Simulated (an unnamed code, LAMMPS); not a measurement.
# Site preference of Ge in place of Si in glassy 65SiO2-8Al2O3-28SrO (mol %) (115 atoms), part 2 of 3

At which site of glassy 65SiO2-8Al2O3-28SrO (mol %) (115 atoms) does Ge in place of Si cost least, and what about the site decides it?

unnamed code; Kohn-Sham DFT, PBE, PAW (set soft_1), plane waves.

The cell: 26 Si, 6 Al, 11 Sr and 72 O. The quench rate of 20 K/ps is many orders above laboratory rates. The starting topology of bonds comes from the classical model. Only the Γ point is sampled, in a cell whose shortest periodic width is 12 Å.

So far. Step 2 (Single point at the start): The r.m.s. force at the start is 1.4 eV/Å. Step 3 (Relaxation): The relaxation converged after 18 steps, 10.7 eV below its start, with a largest force component of 0.013 eV/Å.

## (4) Single point at the relaxed geometry

The electronic structure is read at the final geometry, in a run of its own.

input.yaml

```yaml
crystal:
  lattice:
    - [11.72738, 0.0, 0.0]
    - [0.0, 11.72738, 0.0]
    - [0.0, 0.0, 11.72738]
  atoms:
    - { symbol: Si, position: [0.30773, 0.20139, 0.30821] }
    - { symbol: Si, position: [0.90407, 0.84738, 0.91381] }
    - { symbol: Si, position: [0.14613, 0.07381, 0.45379] }
    - { symbol: Si, position: [0.9192, 0.43775, 0.84393] }
    - { symbol: Si, position: [0.19522, 0.19253, 0.91318] }
    - { symbol: Si, position: [0.30653, 0.39167, 0.64874] }
    [... 103 atom lines left out ...]
    - { symbol: O, position: [0.04779, 0.47327, 0.80459] }
    - { symbol: O, position: [0.40127, 0.87261, 0.49459] }
    - { symbol: O, position: [0.66144, 0.35622, 0.69244] }
    - { symbol: O, position: [0.26874, 0.25996, 0.67239] }
    - { symbol: O, position: [0.27437, 0.48283, 0.74757] }
    - { symbol: O, position: [0.78134, 0.98795, 0.50809] }
kpoints:
  mp_grid: { grid: [1, 1, 1] }
hamiltonian:
  xc: pbe
  pseudopotentials: { kind: paw, paw: { folder: soft_1 } }
scf:
  occupations: { method: fixed }
output:
  forces: true
  stress: true
  populations: true
  dos:
    method: { smearing: { sigma: 0.1 } }
    de: 0.1
    projected: { site_lists: { Al: [Al], O: [O], Si: [Si], Sr: [Sr] } }
  eigenvalues: true
  write_density: true
  write_potential: true
  volumetric_format: npy
```

The run is started by

```console
> dft run input.yaml --threads 4 --pin off --max-ram 8192MiB --backend cpu --events-out ev --progress --plain --runs-dir out
```

Numbers of over 12 decimals in the logs are rounded to 6 here.

Output:

```text
[...]
Crystal: 115 atoms, lattice volume = 1612.883 Å³
Basis set: ecut = 420 eV, 31463 PW (Γ), exchange–correlation on 160×160×160 points (8 copies of the dense FFT grid, shifted against one another)
Bands: 447, of which v1, the nominal top of the filled ones, is band 332 counted from 1 (331 counted from 0)
Symmetry: 1 space group operations
[...]
k-points: 1
[...]
SCF iter   1: F=—  HF=-99802.306031 eV  |F-HF|=—  |Δ(HF+E_count)|=         —  Δρ=9.32e-2  dr2=1.79e2  ethr=3.10e-3  ⟨swp⟩=7.0  Hψ=1779  notcnv=0  defer=112
[...]
SCF iter  13: F=-99746.721958 eV  HF=-99746.721958 eV  |F-HF|=1.06e-8  |Δ(HF+E_count)|=   2.68e-7  Δρ=1.68e-6  dr2=4.59e-8  ethr=1.51e-11  ⟨swp⟩=27.0  Hψ=5300  notcnv=0
SCF 1 converged in 13 iterations: F = -99746.721958 eV  dr2 = 4.59e-8
[...]
SCF converged after 13 iterations
Free energy (F): -99746.721958 eV
[...]
Internal energy: -99746.721958 eV  (E = F + TS)
E sigma→0 (E₀):  -99746.721958 eV
Fermi energy:    4.411074 eV
[...]
--- Forces (eV/Å), atoms counted from 1 ---
  atom   1  Si    -0.00395099     0.00141738    -0.00298496
  atom   2  Si     0.00589092    -0.00024893     0.00582170
  atom   3  Si     0.00595300     0.00026516    -0.00426572
  atom   4  Si     0.00583462     0.00170390     0.00558826
  atom   5  Si    -0.00272593     0.01287807    -0.00185071
  atom   6  Si     0.00019107     0.00244747    -0.00589741
  atom   7  Si    -0.00180980     0.00155612    -0.00618661
  atom   8  Si     0.00045395    -0.00443561     0.00996347
  atom   9  Si     0.00017997    -0.00383060    -0.00760961
  atom  10  Si    -0.00106199    -0.00066583     0.00420728
  atom  11  Si     0.00284554    -0.00066240    -0.00155925
  atom  12  Si    -0.00396507    -0.00633115     0.00198319
  atom  13  Si     0.00226557    -0.00296463     0.00795702
  atom  14  Si     0.00395595     0.00640198    -0.00140719
[...]
atom 114  O      0.00377583     0.00076472     0.00429018
  atom 115  O      0.00047012     0.00549267    -0.00634123
  max |Σ_I F_I| component: 5.40e-5 eV/Å
--- Stress (GPa, compression-positive) ---
        2.192577      -0.232567      -0.994835
       -0.232563       0.242334       0.121973
       -0.994833       0.121971       1.106450
  P = ⅓ Tr σ = 1.1805 GPa (11.805 kbar)
--- Band table (eV) ---
[...]
--- Löwdin populations: 115 sites ---
  site symbol       q [e]
     0     Si      2.2714
     1     Si      2.5588
     2     Si      2.3519
[...]
114      O      6.8265
  spilling = 0.013066 (of n_electrons = 664.000000)
```

Elapsed: 41 s, on 4 threads of Arm Neoverse V1, shared host; peak memory 2.2 GiB.

Numbers from this run:

| Item | Value |
| --- | --- |
| free energy | -99746.7220 eV |
| free energy per atom | -867.3628 eV/atom |
| SCF cycles | 13 |
| pressure | 1.18 GPa |
| r.m.s. force component | 0.00433 eV/Å |
| longest force | 0.01755 eV/Å |
| Fermi energy | 4.411 eV |
| gap (highest filled to lowest empty level) | 3.991 eV |
| spilling of the projection | 0.01307 |

Löwdin charges by element and coordination (they lack the spilled electrons, 0.075 e an atom on average):

```csv
element,coordination,atoms,mean charge (e),spread,least,most
Al,all,6,1.26,0.0432,1.21,1.34
O,all,72,-0.851,0.0987,-1.14,-0.745
O,2,23,-0.773,0.036,-0.903,-0.745
O,3,34,-0.863,0.0883,-1.11,-0.767
O,4,15,-0.945,0.0931,-1.14,-0.807
Si,all,26,1.63,0.0666,1.44,1.73
Sr,all,11,1.81,0.0156,1.80,1.85
Sr,6,3,1.81,0.0053,1.80,1.81
Sr,7,2,1.81,0.0025,1.81,1.82
Sr,8,6,1.82,0.0189,1.80,1.85
```

Density of states as counts of states in windows of 1 eV (from the Fermi level), total and the larger projections:

| from (eV) | to (eV) | total | O p | Si p | O s | Sr p |
| --- | --- | --- | --- | --- | --- | --- |
| -18 | -17 | 33.5 | 0.4 | 3.9 | 25.6 | 1.1 |
| -17 | -16 | 24.0 | 0.3 | 2.4 | 16.9 | 2.9 |
| -16 | -15 | 9.0 | 0.1 | 0.0 | 1.3 | 7.3 |
| -15 | -14 | 51.8 | 1.0 | 0.3 | 2.8 | 47.4 |
| -14 | -13 | 7.1 | 0.2 | 0.0 | 1.4 | 5.4 |
| -13 | -11 | 0.0 | 0.0 | 0.0 | 0.0 | 0.0 |
| -11 | -10 | 0.5 | 0.3 | 0.0 | 0.0 | 0.0 |
| -10 | -9 | 10.1 | 6.4 | 0.5 | 0.5 | 0.0 |
| -9 | -8 | 13.8 | 9.0 | 1.0 | 0.8 | 0.0 |
| -8 | -7 | 18.0 | 12.6 | 2.2 | 0.8 | 0.0 |
| -7 | -6 | 31.0 | 23.5 | 4.9 | 0.5 | 0.1 |
| -6 | -5 | 27.1 | 20.8 | 3.6 | 0.8 | 0.0 |
| -5 | -4 | 45.5 | 36.6 | 4.3 | 2.1 | 0.1 |
| -4 | -3 | 75.8 | 65.7 | 4.1 | 2.3 | 0.2 |
| -3 | -2 | 80.7 | 74.4 | 2.0 | 1.1 | 0.2 |
| -2 | -1 | 81.7 | 77.1 | 1.2 | 0.6 | 0.3 |
| -1 | 0 | 45.6 | 43.2 | 0.5 | 0.2 | 0.2 |
| 0 | 1 | 2.2 | 2.1 | 0.0 | 0.0 | 0.0 |
| 1 | 3 | 0.0 | 0.0 | 0.0 | 0.0 | 0.0 |
| 3 | 4 | 1.1 | 0.0 | 0.0 | 0.3 | 0.0 |
| 4 | 5 | 0.9 | 0.0 | 0.0 | 0.2 | 0.0 |

With fixed occupations the program's Fermi level is the highest filled level; weight inside the gap is the broadening of levels at its edges.

Between -26 and -18 eV lie 85 more states.

The levels nearest the highest filled one (over half full), pooled over k-points and spins:

```
level less the highest filled one (eV)  occupation
                                -0.268           2
                                -0.181           2
                                -0.134           2
                                -0.114           2
                               -0.0013           2
                                     0           2
                                  3.99           0
                                  5.39           0
                                  5.40           0
                                  5.59           0
                                  5.64           0
                                  5.66           0
```

Valence density in the ab plane at fractional z = 0.114, with atoms of Si and Al and Sr and O within 0.2 Å of it. It is the smooth field of the valence electrons, not physical close to the nuclei.

Values in e/Å³, 13 rows by 16 columns, each cell a mean:
```
0.1 0.2 0.2 1.0 1.5 0.3 0.2 0.2 0.1 0.2 0.2 0.1 0.2 0.6 0.3 0.1
0.1 0.0 0.1 0.4 0.9 0.4 0.6 0.8 0.2 0.1 0.2 0.2 0.1 0.2 0.7 0.4
0.3 0.3 0.1 0.1 0.4 0.7 0.4 0.2 0.1 0.1 0.2 0.3 0.1 0.1 0.4 0.3
1.5 2.0 0.4 0.2 2.8 4.4 0.4 0.0 0.0 0.0 0.7 1.8 1.1 0.1 0.1 0.2
0.7 0.9 0.2 0.1 0.8 1.2 0.2 0.0 0.0 0.0 0.9 2.2 1.5 0.4 1.6 0.7
0.1 0.1 0.0 0.1 0.5 0.5 0.2 0.1 0.0 0.0 0.1 0.3 0.2 0.5 2.8 1.2
0.4 0.7 0.2 0.2 1.4 1.3 0.2 0.0 0.0 0.3 0.5 0.1 0.1 0.2 0.3 0.2
0.7 1.6 0.4 0.1 0.3 0.2 0.0 0.0 0.1 0.6 1.1 0.4 0.4 0.5 0.2 0.1
0.1 0.1 0.1 0.0 0.0 0.0 0.0 0.0 0.0 0.1 0.3 0.3 0.4 0.3 0.1 0.1
0.0 0.0 0.0 0.0 0.0 0.0 0.0 0.0 0.0 0.1 0.3 1.0 0.4 0.1 0.1 0.1
0.1 0.1 0.1 0.1 0.1 0.0 0.0 0.0 0.0 0.1 0.3 0.6 0.2 0.1 0.3 0.4
0.1 0.1 0.4 0.3 0.3 0.1 0.0 0.0 0.1 0.9 0.7 0.2 0.1 0.1 0.1 0.1
0.1 0.3 0.3 0.3 0.3 0.1 0.0 0.0 0.2 1.5 1.1 0.1 0.2 0.5 0.2 0.0
```
Columns run along a (11.7 Å), rows up along b (11.7 Å). Atoms in or near the plane, at fractional coordinates: Si at (0.19, 0.04), Al at (0.94, 0.45), Sr at (0.72, 0.67), O at (0.31, 0.71).

Electrostatic potential energy in the ab plane at fractional z = 0.114, with atoms of Si and Al and Sr and O within 0.2 Å of it. With pseudopotentials it is smooth inside the atoms' cores, unlike the true potential.

Values in eV, 13 rows by 16 columns, each cell a mean:
```
 10   8   1  -9 -10   5   6   8   7   5   8   8   2  -5   1   8
 10   9   9   6  -3 -19 -17   1   7   7   9  10   9   7   4   8
  1  -1   5   8   2 -19 -15   5   9   9   8   6   7   9   9   8
-23 -29  -3   7 -16 -27   4   8   9   7  -7 -25 -15   6  10   4
 -7 -12   2   6  -5 -12   5   9   9   6 -12 -30 -21   4  -5   2
  7   7   8   6  -8 -18   2   9  10   9   5   0   4   6 -19  -3
  1   3   9   7  -8  -8   8  10  10   8   6   8   9   6  -3  -2
 -2  -9   7   8   8  10  11  11  10   4 -10 -10   3   3  -4  -2
  9  11  11  10  10  11  11  11  10   6 -20 -26  -7   8   6   5
 11  11  11  10  10  10  11  11  10   8   0  -9   5  10  11  11
 11  11   9   9  10  10  11  11  10   6   3   4   9  10   9   9
 11   7  -7 -13   2  10  11  11   9  -3  -6   4   7   6   8  10
 10   4 -23 -23  -6   8  10  10   9  -9  -4   6   2  -4   1   8
```
Columns run along a (11.7 Å; values clipped at the 3rd and 97th percentile), rows up along b (11.7 Å). Atoms in or near the plane, at fractional coordinates: Si at (0.19, 0.04), Al at (0.94, 0.45), Sr at (0.72, 0.67), O at (0.31, 0.71).

Between filled and empty levels lie 3.99 eV (at Γ alone); a semilocal functional tends to put such gaps too low. In a disordered cell it changes from sample to sample, and tail or defect levels can set it. Mean Löwdin charges: Al +1.26, O -0.85, Si +1.63, Sr +1.81 e (they miss 1.3 % of the electrons, so they add up to more than the cell's charge).

(Part 2 of 3 ends here.)

[Logs are printed without paths, hosts, clocks, repeated set-up lines and the standing remarks that a program may print on its own settings, such as how far it seeks lower states.]

[Hosts, paths, dates, database ids (printed as entryN), source tags and the programs' standing remarks are cut or masked in the printed files.]
